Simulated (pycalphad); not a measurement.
Phase fractions of Al-27.33Cu-0.1263Li (wt.%)

CALPHAD calculation (pycalphad, COST 507 light-alloy database (1999)), 1 atm. These are 1990s assessments: newer ones move some temperatures and phases. Amounts are mole fractions of atoms. Diffusion is slow at the low end, where real alloys seldom reach equilibrium.

```tsv
T (K)	LIQUID	FCC_A1	ALCU_THETA	ALCULI_TB
850	1.000	-	-	-
825	0.793	0.207	-	-
800	-	0.612	0.388	-
775	-	0.606	0.394	-
750	-	0.601	0.399	-
725	-	0.598	0.402	-
700	-	0.596	0.404	-
675	-	0.594	0.401	0.005
650	-	0.592	0.388	0.020
625	-	0.590	0.377	0.033
600	-	0.589	0.368	0.043
575	-	0.588	0.361	0.051
550	-	0.587	0.356	0.057
525	-	0.587	0.351	0.062
500	-	0.587	0.348	0.065
475	-	0.586	0.346	0.068
450	-	0.586	0.344	0.070
425	-	0.586	0.343	0.071
400	-	0.586	0.342	0.072
```

Database names, with the compositions (at.%) that they take in these runs: ALCU_THETA: Al 67 Cu 32; ALCULI_TB: Al 60 Cu 32 Li 8. FCC_A1 is fcc.
